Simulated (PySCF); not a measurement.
Gas-phase reaction: BH3 + 2 N + 3 HF ⇌ BF3.NH3 + NH3

Energies from PySCF (xtb for GFN2), thermal terms from the rigid-rotor harmonic-oscillator model, ideal gas at 1 bar. † marks an energy on the PBE0/def2-TZVP geometry and frequencies; other levels use their own. CCSD(T) freezes the core. Open shells (unrestricted): N (multiplicity 4); the rest are closed-shell singlets. GFN2 has no spin-polarisation term. B3LYP is the form with VWN-RPA correlation. Adducts (BF3.NH3) have no counterpoise correction, and HF, PBE, BLYP, B3LYP and PBE0 lack dispersion. BF3.NH3: computed as isolated molecules; such fragments, hydroxides, amides, oligomers or adducts are transient or little studied in the gas. CCSD(T) isn't extrapolated to the basis-set limit; its ΔH°(298 K) is -1473.8 kJ in def2-SVP and -1477.6 kJ in def2-TZVPP. The harmonic model lacks anharmonicity and excited electronic states, which grow with temperature; levels with a mode under 35 cm⁻¹ are left out. Internal rotation in BF3.NH3 is treated as a harmonic vibration of one conformer, which makes the entropy rough.

```json
[
 {"level": "B3LYP/def2-TZVP†", "ΔE electronic, kJ": "-1610", "ΔH°(298 K), kJ": "-1546", "ΔS°(298 K), J/K": "-523", "ΔG°(600 K), kJ": "-1228"},
 {"level": "CCSD(T)/def2-SVP†", "ΔE electronic, kJ": "-1538", "ΔH°(298 K), kJ": "-1474", "ΔS°(298 K), J/K": "-523", "ΔG°(600 K), kJ": "-1156"},
 {"level": "CCSD(T)/def2-TZVPP†", "ΔE electronic, kJ": "-1542", "ΔH°(298 K), kJ": "-1478", "ΔS°(298 K), J/K": "-523", "ΔG°(600 K), kJ": "-1160"},
 {"level": "GFN2-xTB", "ΔE electronic, kJ": "-2220", "ΔH°(298 K), kJ": "-2160", "ΔS°(298 K), J/K": "-512", "ΔG°(600 K), kJ": "-1850"},
 {"level": "HF/def2-TZVP†", "ΔE electronic, kJ": "-1082", "ΔH°(298 K), kJ": "-1018", "ΔS°(298 K), J/K": "-523", "ΔG°(600 K), kJ": "-700"},
 {"level": "PBE0/def2-SVP†", "ΔE electronic, kJ": "-1714", "ΔH°(298 K), kJ": "-1649", "ΔS°(298 K), J/K": "-523", "ΔG°(600 K), kJ": "-1332"},
 {"level": "ωB97M-V/def2-TZVP†", "ΔE electronic, kJ": "-1640", "ΔH°(298 K), kJ": "-1575", "ΔS°(298 K), J/K": "-523", "ΔG°(600 K), kJ": "-1258"},
 {"level": "ωB97X-V/def2-TZVP†", "ΔE electronic, kJ": "-1638", "ΔH°(298 K), kJ": "-1574", "ΔS°(298 K), J/K": "-523", "ΔG°(600 K), kJ": "-1256"}
]
```
ΔH° is lowest at GFN2-xTB and highest at HF/def2-TZVP†. No reference value is set beside these.
